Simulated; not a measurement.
# Hyperfine shifts in Li2CoSnP2O8 from spin-polarised DFT

Aim: the shifts that the unpaired electrons of Co give to the NMR lines of 7Li, 31P and 119Sn in Li2CoSnP2O8 at 298 K.

Calculated with an electronic-structure code; DFT, PBEsol+U, plane-wave PAW, default files (PAW set soft_2), collinear spin, scalar-relativistic.

### Step 1. Set-up

It takes space group P2_1/m (No. 11, monoclinic). The conventional cell has a = 4.951 Å, b = 5.907 Å, c = 12.081 Å, α = 90.00°, β = 100.46°, γ = 90.00°. Nearest to Sn lie 4 O at 2.26 to 2.61 Å. Nearest to Co lie 5 O at 2.03 to 2.18 Å. Nearest to P lie 4 O at 1.52 to 1.59 Å. Nearest to P lie 4 O at 1.54 to 1.57 Å. Nearest to O lie 1 P at 1.54 Å and 2 Li at 2.03 Å and 1 Sn at 2.61 Å. Nearest to O lie 1 P at 1.52 Å and 2 Li at 2.14 Å. Farther neighbours and most contacts between anions are not listed.

The cell is a computed entry of the Materials Project; it need not be the form that is stable at ambient conditions. The atoms were relaxed beforehand at this level of theory at fixed cell, with all moments parallel.

### Step 2. The ferromagnetic state

With all Co moments parallel, the spin density at each nucleus is that of the fully magnetised paramagnet. A Hubbard U holds the open shell closer to the ion than the plain functional does, which changes how much spin reaches the ligands.

input.yaml reads:

```yaml
crystal:
  lattice:
    - [4.9505409897, 0.0, 0.0]
    - [0.0, 5.9065790147, 0.0]
    - [-2.1925185446, 0.0, 11.8804313989]
  atoms:
    - { symbol: Sn, position: [0.9544326091, 0.25, 0.71830351] }
    - { symbol: Sn, position: [0.0455673909, 0.75, 0.28169649] }
    - { symbol: Co, position: [0.4533464031, 0.75, 0.8178151315], spin: 3.0 }
    - { symbol: Co, position: [0.5466535969, 0.25, 0.1821848685], spin: 3.0 }
    - { symbol: P, position: [0.0914362032, 0.75, 0.6061902394] }
    - { symbol: P, position: [0.5661346797, 0.25, 0.9176560454] }
    - { symbol: P, position: [0.4338653203, 0.75, 0.0823439546] }
    - { symbol: P, position: [0.9085637968, 0.25, 0.3938097606] }
    - { symbol: O, position: [0.7809899414, 0.25, 0.5011035914] }
    - { symbol: O, position: [0.778816791, 0.75, 0.5824488492] }
    - { symbol: O, position: [0.2182787147, 0.9548509056, 0.6842408568] }
    - { symbol: O, position: [0.2182787147, 0.5451490944, 0.6842408568] }
    - { symbol: O, position: [0.6758643063, 0.465673792, 0.8644311843] }
    - { symbol: O, position: [0.6758643063, 0.034326208, 0.8644311843] }
    - { symbol: O, position: [0.2499380131, 0.25, 0.9031110443] }
    - { symbol: O, position: [0.2745599869, 0.75, 0.9582797351] }
    - { symbol: O, position: [0.7254400131, 0.25, 0.0417202649] }
    - { symbol: O, position: [0.7500619869, 0.75, 0.0968889557] }
    - { symbol: O, position: [0.3241356937, 0.965673792, 0.1355688157] }
    - { symbol: O, position: [0.3241356937, 0.534326208, 0.1355688157] }
    - { symbol: O, position: [0.7817212853, 0.4548509056, 0.3157591432] }
    - { symbol: O, position: [0.7817212853, 0.0451490944, 0.3157591432] }
    - { symbol: O, position: [0.221183209, 0.25, 0.4175511508] }
    - { symbol: O, position: [0.2190100586, 0.75, 0.4988964086] }
    - { symbol: Li, position: [0.0, 0.5, 0.0] }
    - { symbol: Li, position: [0.0, 0.0, 0.0] }
    - { symbol: Li, position: [0.5, 0.5, 0.5] }
    - { symbol: Li, position: [0.5, 0.0, 0.5] }
magnetization:
  spin_polarized: true
kpoints:
  mp_grid: { grid: [5, 4, 2] }
scf:
  lower_state_search: "off"
  occupations: { method: fermi_dirac, width: 0.02 }
hamiltonian:
  xc: pbesol
  hubbard: [{ species: Co, l: d, u_eff: 5 }]
output:
  efg:
    contact_densities: true
    quadrupole_moments_barn: { Co: 0.42, O: -0.02558, Li: -0.0401 }
  forces: false
  write_density: true
  write_potential: true
  elf: true
  volumetric_format: npy
```

Started as:

```sh
dft run input.yaml --threads 4 --pin off --max-ram 16384MiB --backend cpu --events-out ev --progress --plain --runs-dir out
```

Numbers of over 12 decimals in the logs are rounded to 6 here.

The program printed:

```text
[a pick of lines, long numbers rounded; other set-up, energy and force rows are left out]
Functional definition: PBEsol
Crystal: 28 atoms, lattice volume = 347.393 Å³
Basis set: ecut = 420 eV, 6793 PW (Γ)
Symmetry: 4 space group operations
Magnetic group: BNS 11.50 (UNI 57), of the structure as read, at distance tolerance 7.0e-5 Å
k-points: 18 of 40
Functional: x = pbesol(κ = 0.804, μ = 0.123457), c = pbesol(β = 0.046)
SCF iter   1: F=—  HF=-34876.872441 eV  |F-HF|=—  |Δ(HF+E_count)|=         —  Δρ=2.53e-1 (↑6.10e-2 ↓2.53e-1)  dr2=3.34e2  dr2_m=3.26e1  M=0.426 μB ∫|m|=0.597 μB  β_m=0.30  ethr=3.10e-3  ⟨swp⟩=6.8  Hψ=20115  notcnv=0  defer=231
preconditioner: auto → Kerker (q_TF=auto, 2.467 Å⁻¹)  [metal: Δε(μ)=0.005 eV  Ē_g=16.766 eV  σ=0.020 eV  W_gap=0.06  n_scr=80 (ndim 8)  ℏωp=25.7 eV  f_vac=0.011  D(μ)=15.28/eV (n_scr^D=136)]
SCF iter   2: F=—  HF=-34843.553263 eV  |F-HF|=—  |Δ(HF+E_count)|=    3.33e1  Δρ=5.42e-2 (↑5.18e-2 ↓5.42e-2)  dr2=1.99e1  dr2_m=7.13e-1  M=6.000 μB ∫|m|=6.069 μB  β_m=0.30  ethr=3.10e-3  ⟨swp⟩=4.0  Hψ=10434  notcnv=0  defer=786
SCF iter   3: F=—  HF=-34840.479232 eV  |F-HF|=—  |Δ(HF+E_count)|=    3.07e0  Δρ=3.48e-2 (↑2.69e-2 ↓3.48e-2)  dr2=7.80e0  dr2_m=5.81e-1  M=6.000 μB ∫|m|=6.045 μB  β_m=0.30  ethr=3.10e-3  ⟨swp⟩=2.6  Hψ=9029  notcnv=0  defer=809
SCF iter   4: F=—  HF=-34840.518264 eV  |F-HF|=—  |Δ(HF+E_count)|=   3.90e-2  Δρ=1.97e-2 (↑1.29e-2 ↓1.97e-2)  dr2=2.13e0  dr2_m=3.43e-1  M=6.000 μB ∫|m|=6.039 μB  β_m=0.30  ethr=3.10e-3  ⟨swp⟩=3.0  Hψ=8718  notcnv=0  defer=889
SCF iter   5: F=—  HF=-34841.248636 eV  |F-HF|=—  |Δ(HF+E_count)|=   7.30e-1  Δρ=1.57e-2 (↑8.33e-3 ↓1.57e-2)  dr2=9.82e-1  dr2_m=2.36e-1  M=6.000 μB ∫|m|=6.055 μB  β_m=0.53  ethr=1.12e-3  ⟨swp⟩=2.6  Hψ=6620  notcnv=0  defer=877
SCF iter   6: F=—  HF=-34842.356842 eV  |F-HF|=—  |Δ(HF+E_count)|=    1.11e0  Δρ=1.00e-2 (↑4.67e-3 ↓1.00e-2)  dr2=5.82e-1  dr2_m=7.66e-2  M=6.000 μB ∫|m|=6.056 μB  β_m=0.76  ethr=5.17e-4  ⟨swp⟩=2.6  Hψ=4595  notcnv=0  defer=869
SCF iter   7: F=—  HF=-34842.750496 eV  |F-HF|=—  |Δ(HF+E_count)|=   3.94e-1  Δρ=3.85e-3 (↑2.15e-3 ↓3.85e-3)  dr2=1.72e-1  dr2_m=5.67e-3  M=6.000 μB ∫|m|=6.052 μB  β_m=0.87  ethr=3.07e-4  ⟨swp⟩=3.9  Hψ=8255  notcnv=0  defer=839
SCF iter   8: F=—  HF=-34842.756295 eV  |F-HF|=—  |Δ(HF+E_count)|=   5.80e-3  Δρ=2.12e-3 (↑1.70e-3 ↓2.12e-3)  dr2=6.61e-2  dr2_m=2.13e-3  M=6.000 μB ∫|m|=6.047 μB  β_m=0.94  ethr=9.06e-5  ⟨swp⟩=3.1  Hψ=7439  notcnv=0  defer=839
preconditioner: auto → Resta (q_TF=auto, 2.467 Å⁻¹)  ε∞=3.6  [insulator: Δε(μ)=2.680 eV  Ē_g=16.028 eV  σ=0.020 eV  W_gap=1.00  n_scr=80 (ndim 8)  ℏωp=25.7 eV  f_vac=0.085  D(μ)=0.00/eV (n_scr^D=0)  ε∞_Penn≈3.6]
SCF iter   9: F=—  HF=-34842.765524 eV  |F-HF|=—  |Δ(HF+E_count)|=   9.23e-3  Δρ=1.36e-3 (↑9.52e-4 ↓1.36e-3)  dr2=1.17e-2  dr2_m=6.61e-4  M=6.000 μB ∫|m|=6.044 μB  β_m=0.95  ethr=3.48e-5  ⟨swp⟩=3.2  Hψ=7443  notcnv=0  defer=843
SCF iter  10: F=—  HF=-34842.771650 eV  |F-HF|=—  |Δ(HF+E_count)|=   6.13e-3  Δρ=9.26e-4 (↑5.50e-4 ↓9.26e-4)  dr2=3.46e-3  dr2_m=6.35e-4  M=6.000 μB ∫|m|=6.044 μB  β_m=0.97  ethr=6.17e-6  ⟨swp⟩=2.8  Hψ=7998  notcnv=0  defer=849
[...]
SCF iter  22: F=—  HF=-34842.808896 eV  |F-HF|=—  |Δ(HF+E_count)|=   5.31e-4  Δρ=1.04e-4 (↑3.44e-5 ↓1.04e-4)  dr2=1.78e-5  dr2_m=7.47e-6  M=6.000 μB ∫|m|=6.045 μB  β_m=0.91  ethr=4.36e-8  ⟨swp⟩=2.8  Hψ=7669  notcnv=0  defer=853
SCF iter  23: F=—  HF=-34842.809460 eV  |F-HF|=—  |Δ(HF+E_count)|=   5.64e-4  Δρ=1.05e-4 (↑5.65e-5 ↓1.05e-4)  dr2=3.81e-5  dr2_m=6.12e-6  M=6.000 μB ∫|m|=6.045 μB  β_m=0.83  ethr=9.37e-9  ⟨swp⟩=3.5  Hψ=10850  notcnv=0  defer=853
SCF iter  24: F=—  HF=-34842.809542 eV  |F-HF|=—  |Δ(HF+E_count)|=   8.19e-5  Δρ=3.32e-5 (↑1.02e-5 ↓3.32e-5)  dr2=2.79e-6  dr2_m=7.91e-7  M=6.000 μB ∫|m|=6.045 μB  β_m=0.92  ethr=9.37e-9  ⟨swp⟩=2.5  Hψ=7444  notcnv=0  defer=853
SCF iter  25: F=—  HF=-34842.809629 eV  |F-HF|=—  |Δ(HF+E_count)|=   8.71e-5  Δρ=5.81e-5 (↑1.46e-5 ↓5.81e-5)  dr2=4.81e-6  dr2_m=2.45e-6  M=6.000 μB ∫|m|=6.045 μB  β_m=0.85  ethr=1.47e-9  ⟨swp⟩=3.7  Hψ=10940  notcnv=0  defer=853  recentre
SCF iter  26: F=—  HF=-34842.809646 eV  |F-HF|=—  |Δ(HF+E_count)|=   1.74e-5  Δρ=4.35e-5 (↑8.30e-6 ↓4.35e-5)  dr2=2.12e-6  dr2_m=1.44e-6  M=6.000 μB ∫|m|=6.045 μB  β_m=0.98  ethr=1.47e-9  ⟨swp⟩=2.3  Hψ=7290  notcnv=0  defer=853
SCF iter  27: F=—  HF=-34842.809669 eV  |F-HF|=—  |Δ(HF+E_count)|=   2.29e-5  Δρ=2.92e-5 (↑2.57e-5 ↓2.92e-5)  dr2=5.90e-6  dr2_m=2.22e-7  M=6.000 μB ∫|m|=6.045 μB  β_m=0.83  ethr=1.11e-9  ⟨swp⟩=3.4  Hψ=8207  notcnv=0  defer=853
SCF iter  28: F=—  HF=-34842.809674 eV  |F-HF|=—  |Δ(HF+E_count)|=   4.71e-6  Δρ=1.07e-5 (↑5.56e-6 ↓1.07e-5)  dr2=5.25e-7  dr2_m=6.56e-8  M=6.000 μB ∫|m|=6.045 μB  β_m=0.91  ethr=1.11e-9  ⟨swp⟩=3.3  Hψ=8117  notcnv=0  defer=853
SCF iter  29: F=—  HF=-34842.809675 eV  |F-HF|=—  |Δ(HF+E_count)|=   9.96e-7  Δρ=7.38e-6 (↑6.64e-6 ↓7.38e-6)  dr2=5.11e-7  dr2_m=8.20e-9  M=6.000 μB ∫|m|=6.045 μB  β_m=0.77  ethr=2.76e-10  ⟨swp⟩=3.0  Hψ=7744  notcnv=0  defer=853
SCF iter  30: F=—  HF=-34842.809675 eV  |F-HF|=—  |Δ(HF+E_count)|=   6.62e-8  Δρ=3.75e-6 (↑3.49e-6 ↓3.75e-6)  dr2=1.33e-7  dr2_m=1.95e-9  M=6.000 μB ∫|m|=6.045 μB  β_m=0.70  ethr=2.69e-10  ⟨swp⟩=2.6  Hψ=7125  notcnv=0  defer=853
[...]
electrostatic potential = -621.165117 V   contact ρ = 2143.310843 e/Å³   contact ρ_s (e/Å³): all electrons +0.011765, valence +0.017386
  atom  11  O  V_zz =    +7.654490   η = 0.7057   by run symmetry: allowed   C_q = -4.7345 MHz
            electrostatic potential = -620.376818 V   contact ρ = 2143.775835 e/Å³   contact ρ_s (e/Å³): all electrons +0.257078, valence +0.291813
  atom  12  O  V_zz =    +7.654490   η = 0.7057   by run symmetry: allowed   C_q = -4.7345 MHz
            electrostatic potential = -620.376818 V   contact ρ = 2143.775835 e/Å³   contact ρ_s (e/Å³): all electrons +0.257078, valence +0.291813
  atom  13  O  V_zz =    +8.928803   η = 0.3771   by run symmetry: allowed   C_q = -5.5227 MHz
            electrostatic potential = -620.465716 V   contact ρ = 2142.779465 e/Å³   contact ρ_s (e/Å³): all electrons +0.376045, valence +0.424709
  atom  14  O  V_zz =    +8.928803   η = 0.3771   by run symmetry: allowed   C_q = -5.5227 MHz
            electrostatic potential = -620.465716 V   contact ρ = 2142.779465 e/Å³   contact ρ_s (e/Å³): all electrons +0.376045, valence +0.424709
  atom  15  O  V_zz =    +8.521150   η = 0.6095   by run symmetry: allowed   C_q = -5.2705 MHz
            electrostatic potential = -620.518114 V   contact ρ = 2143.545050 e/Å³   contact ρ_s (e/Å³): all electrons +0.004568, valence +0.006193
  atom  16  O  V_zz =    +8.666095   η = 0.7120   by run symmetry: allowed   C_q = -5.3602 MHz
            electrostatic potential = -620.545021 V   contact ρ = 2142.516636 e/Å³   contact ρ_s (e/Å³): all electrons +0.410634, valence +0.450512
  atom  17  O  V_zz =    +8.666095   η = 0.7120   by run symmetry: allowed   C_q = -5.3602 MHz
            electrostatic potential = -620.545021 V   contact ρ = 2142.516636 e/Å³   contact ρ_s (e/Å³): all electrons +0.410634, valence +0.450512
  atom  18  O  V_zz =    +8.521150   η = 0.6095   by run symmetry: allowed   C_q = -5.2705 MHz
            electrostatic potential = -620.518114 V   contact ρ = 2143.545050 e/Å³   contact ρ_s (e/Å³): all electrons +0.004568, valence +0.006193
  atom  19  O  V_zz =    +8.928803   η = 0.3771   by run symmetry: allowed   C_q = -5.5227 MHz
            electrostatic potential = -620.465716 V   contact ρ = 2142.779465 e/Å³   contact ρ_s (e/Å³): all electrons +0.376045, valence +0.424709
  atom  20  O  V_zz =    +8.928803   η = 0.3771   by run symmetry: allowed   C_q = -5.5227 MHz
            electrostatic potential = -620.465716 V   contact ρ = 2142.779465 e/Å³   contact ρ_s (e/Å³): all electrons +0.376045, valence +0.424709
  atom  21  O  V_zz =    +7.654490   η = 0.7057   by run symmetry: allowed   C_q = -4.7345 MHz
            electrostatic potential = -620.376818 V   contact ρ = 2143.775835 e/Å³   contact ρ_s (e/Å³): all electrons +0.257078, valence +0.291813
  atom  22  O  V_zz =    +7.654490   η = 0.7057   by run symmetry: allowed   C_q = -4.7345 MHz
            electrostatic potential = -620.376818 V   contact ρ = 2143.775835 e/Å³   contact ρ_s (e/Å³): all electrons +0.257078, valence +0.291813
  atom  23  O  V_zz =    +8.022601   η = 0.1949   by run symmetry: allowed   C_q = -4.9622 MHz
            electrostatic potential = -621.165117 V   contact ρ = 2143.310843 e/Å³   contact ρ_s (e/Å³): all electrons +0.011765, valence +0.017386
  atom  24  O  V_zz =    +8.713272   η = 0.0802   by run symmetry: allowed   C_q = -5.3893 MHz
            electrostatic potential = -620.983473 V   contact ρ = 2143.026405 e/Å³   contact ρ_s (e/Å³): all electrons +0.003822, valence +0.009672
  atom  25  Li V_zz =    +0.145881   η = 0.1537   by run symmetry: allowed   C_q = -0.1414 MHz
            electrostatic potential = -168.588220 V   contact ρ = 92.889900 e/Å³   contact ρ_s (e/Å³): all electrons +0.002160, valence +0.002161
  atom  26  Li V_zz =    +0.145881   η = 0.1537   by run symmetry: allowed   C_q = -0.1414 MHz
            electrostatic potential = -168.588220 V   contact ρ = 92.889900 e/Å³   contact ρ_s (e/Å³): all electrons +0.002160, valence +0.002161
  atom  27  Li V_zz =    +0.334852   η = 0.2362   by run symmetry: allowed   C_q = -0.3247 MHz
            electrostatic potential = -168.722255 V   contact ρ = 92.891432 e/Å³   contact ρ_s (e/Å³): all electrons +0.000149, valence +0.000151
  atom  28  Li V_zz =    +0.334852   η = 0.2362   by run symmetry: allowed   C_q = -0.3247 MHz
            electrostatic potential = -168.722255 V   contact ρ = 92.891432 e/Å³   contact ρ_s (e/Å³): all electrons +0.000149, valence +0.000151
--- Band table (eV; the first three rows and the last of 36) ---
  k-point 0 ↑: bands = ["-90.8045", "-90.8044", "-54.6939", "-54.6939", "-54.1217", "-54.1217", "-53.8065", "-53.8065", "-37.8391", "-37.8279", "-37.6930", "-37.6809", "-15.7312", "-15.4902", "-15.4737", "-15.4063", "-14.7381", "-14.7373", "-14.6516", "-14.6107", "-14.5963", "-14.5865", "-14.5864", "-14.5811", "-14.5570", "-14.5186", "-13.1821", "-13.0957", "-13.0753", "-12.9989", "-12.9530", "-12.9201", "-12.8623",  [...]
  k-point 1 ↑: bands = ["-90.8044", "-90.8044", "-54.6939", "-54.6939", "-54.1217", "-54.1217", "-53.8065", "-53.8065", "-37.8391", "-37.8279", "-37.6930", "-37.6809", "-15.7278", "-15.5167", "-15.4480", "-15.4092", "-14.7381", "-14.7373", "-14.6532", "-14.6094", "-14.5952", "-14.5864", "-14.5864", "-14.5809", "-14.5557", "-14.5197", "-13.1897", "-13.0953", "-13.0757", "-13.0048", "-12.9264", "-12.9069", "-12.8917",  [...]
  k-point 2 ↑: bands = ["-90.8044", "-90.8044", "-54.6939", "-54.6939", "-54.1217", "-54.1217", "-53.8065", "-53.8065", "-37.8374", "-37.8295", "-37.6913", "-37.6827", "-15.6889", "-15.5139", "-15.4830", "-15.4404", "-14.7145", "-14.7048", "-14.6270", "-14.6037", "-14.5962", "-14.5871", "-14.5865", "-14.5769", "-14.5548", "-14.5132", "-13.1945", "-13.1218", "-13.1114", "-13.0138", "-12.9552", "-12.8806", "-12.8582",  [...]
  k-point 17 ↓: bands = ["-87.5639", "-87.5639", "-51.2173", "-51.2173", "-50.9545", "-50.9545", "-50.9226", "-50.9226", "-37.8328", "-37.8328", "-37.6868", "-37.6868", "-15.5028", "-15.5028", "-15.4249", "-15.4249", "-14.6862", "-14.6862", "-14.5879", "-14.5879", "-14.5800", "-14.5800", "-14.5636", "-14.5636", "-14.5096", "-14.5096", "-13.1327", "-13.1327", "-13.0683", "-13.0683", "-12.8675", "-12.8675", "-12.8138", [...]
Occupation matrices written to <dir>
[key lines of the parts left out:]
SCF converged after 31 iterations
Magnetization: 6.0000 μB (98.0000 up, 92.0000 down)
Free energy (F): -34842.809675 eV
Fermi energy:    6.979688 eV
```

Elapsed: 92 s, on 4 threads of Arm Neoverse V1, shared host; peak memory 2.2 GiB.

The cell holds 6.00 μB on 2 Co, so S = 1.50. The contact field is B = (2μ₀/3) μB ρ_s, 7.769 T for 1 e/Å³, and A_iso = γB/(2πS) sums over all ions. The valence part leaves out the polarisation of the shells that the files keep in the core (H has none; for Li and Na most or all inner electrons count as valence):

```
 site  atom  atoms in cell                                  links to Co  field (T)  valence part (T)  A_iso (MHz)
Li(1)    25              2  4 Co through links of 116° (2) and 126° (2)     0.0168            0.0168        0.185
Li(2)    27              2         no Co linked through a nearest anion    0.00116           0.00118       0.0128
 P(1)     5              2                1 Co through links of 97° (2)     0.0184            0.0177        0.212
 P(2)     6              2               3 Co through links of 125° (3)       1.13              1.11         13.0
   Sn     1              2        4 Co through links of 121 to 123° (4)    -0.0470           -0.0454        0.500
 O(1)     9              2                           no Co within 3.2 Å     0.0297            0.0751       -0.114
 O(2)    10              2                           no Co within 3.2 Å     0.0914             0.135       -0.352
 O(3)    11              4                     bonded to 1 Co at 2.18 Å       2.00              2.27        -7.69
 O(4)    13              4                     bonded to 1 Co at 2.03 Å       2.92              3.30        -11.2
 O(5)    15              2                           no Co within 3.2 Å     0.0355            0.0481       -0.137
 O(6)    16              2                     bonded to 1 Co at 2.05 Å       3.19              3.50        -12.3
```

Spin density in the ac plane at fractional y = 0.250, with atoms of Sn and Co and P and O within 0.2 Å of it.

Ten even steps from '0' (0.0 e/Å³) to '9' (5.8 e/Å³), each cell a mean:
```
00000000000000
00000000000000
00000000000000
00000000000000
00000000000000
00000000000000
00000000000000
00000000000000
00000000000000
00000000000000
00000000000000
00000000000000
00000000000000
00000000000000
00000000000000
00000000000000
00000000000000
00000000000000
00000002300000
00000019910000
00000012100000
00000000000000
00000000000000
00000000000000
```
Columns run along a (5.0 Å), rows up along c (12.1 Å). Atoms in or near the plane, at fractional coordinates: Sn at (0.95, 0.72), Co at (0.55, 0.18), P at (0.57, 0.92), P at (0.91, 0.39), O at (0.78, 0.50), O at (0.25, 0.90), O at (0.73, 0.04), O at (0.22, 0.42).

### Step 3. Spin flips

Above the ordering point the moments are not free: their couplings set the Weiss constant, which scales every shift. Reversing one ion measures these couplings, and shows at once how much of each shift that ion sends.

input.yaml, as its differences from that of step 2:

```diff
@@ -8,4 +8,4 @@
     - { symbol: Sn, position: [0.0455673909, 0.75, 0.28169649] }
-    - { symbol: Co, position: [0.4533464031, 0.75, 0.8178151315], spin: 3.0 }
-    - { symbol: Co, position: [0.5466535969, 0.25, 0.1821848685], spin: 3.0 }
+    - { symbol: Co, position: [0.4533464031, 0.75, 0.8178151315], spin: -2.6 }
+    - { symbol: Co, position: [0.5466535969, 0.25, 0.1821848685], spin: 2.6 }
     - { symbol: P, position: [0.0914362032, 0.75, 0.6061902394] }
@@ -49,5 +49 @@
   forces: false
-  write_density: true
-  write_potential: true
-  elf: true
-  volumetric_format: npy
```

The program printed:

```text
[a pick of lines, long numbers rounded; other set-up, energy and force rows are left out]
[...]
atom   1  Sn V_zz =    +7.804161   η = 0.4990   by run symmetry: allowed
[...]
atom   2  Sn V_zz =    +7.804085   η = 0.4990   by run symmetry: allowed
[...]
atom   3  Co V_zz =    +9.654536   η = 0.0003   by run symmetry: allowed   C_q = +98.0472 MHz
[...]
atom   4  Co V_zz =    +9.654471   η = 0.0003   by run symmetry: allowed   C_q = +98.0465 MHz
[...]
atom   5  P  V_zz =    -3.113285   η = 0.9463   by run symmetry: allowed
[...]
atom   6  P  V_zz =    -1.127470   η = 0.7952   by run symmetry: allowed
[...]
atom   7  P  V_zz =    -1.127478   η = 0.7952   by run symmetry: allowed
[...]
atom   8  P  V_zz =    -3.113302   η = 0.9463   by run symmetry: allowed
[...]
atom   9  O  V_zz =    +8.713295   η = 0.0802   by run symmetry: allowed   C_q = -5.3894 MHz
[...]
atom  14  O  V_zz =    +8.927329   η = 0.3777   by run symmetry: allowed   C_q = -5.5217 MHz
[...]
atom  15  O  V_zz =    +8.520062   η = 0.6095   by run symmetry: allowed   C_q = -5.2698 MHz
[...]
atom  16  O  V_zz =    +8.668423   η = 0.7155   by run symmetry: allowed   C_q = -5.3616 MHz
[...]
atom  21  O  V_zz =    +7.654600   η = 0.7054   by run symmetry: allowed   C_q = -4.7345 MHz
[...]
atom  22  O  V_zz =    +7.654600   η = 0.7054   by run symmetry: allowed   C_q = -4.7345 MHz
[...]
atom  23  O  V_zz =    +8.022568   η = 0.1949   by run symmetry: allowed   C_q = -4.9621 MHz
[...]
atom  24  O  V_zz =    +8.713295   η = 0.0802   by run symmetry: allowed   C_q = -5.3894 MHz
[...]
atom  25  Li V_zz =    +0.145756   η = 0.1551   by run symmetry: allowed   C_q = -0.1413 MHz
[...]
atom  26  Li V_zz =    +0.145756   η = 0.1551   by run symmetry: allowed   C_q = -0.1413 MHz
[...]
atom  27  Li V_zz =    +0.334850   η = 0.2362   by run symmetry: allowed   C_q = -0.3247 MHz
[...]
atom  28  Li V_zz =    +0.334850   η = 0.2362   by run symmetry: allowed   C_q = -0.3247 MHz
[...]
Occupation matrices written to <dir>
```

Wall time 2.5 min (4 threads); peak memory 2.2 GiB; 9.8 min of CPU time.

The parallel state has -34842.8097 eV at zero smearing. Each flip reverses one ion with all its periodic images. It gives an energy and, by half the change of the contact field, the share of that set of ions in each shift at 298 K (ppm; atoms of one site can get unlike shares):

```
atom reversed  energy (eV)  change (meV)  Li(1)  Li(2)      P(1)         P(2)          Sn     O(1)        O(2)
          Co3  -34842.8150          -5.3     32    2.2  3.9 / 65  2040 / 2200  -625 / 449  52 / 60  -4.2 / 348
```

In mean-field theory Θ = ΔE (S + 1) / (6 S k_B): Θ = -17 K. Couplings between an ion and its own images are missing, and in this cell images lie no farther than 1.2 times the shortest distance between magnetic ions, so couplings that may matter are lost and this Θ is not relied on. Θ = 0 is used for the shifts.

[end of part 1 of 2]

[Logs are printed without paths, hosts, clocks, repeated set-up lines and the standing remarks that a program may print on its own settings, such as how far it seeks lower states.]

[Hosts, paths, dates, database ids (printed as entryN), source tags and the programs' standing remarks are cut or masked in the printed files.]
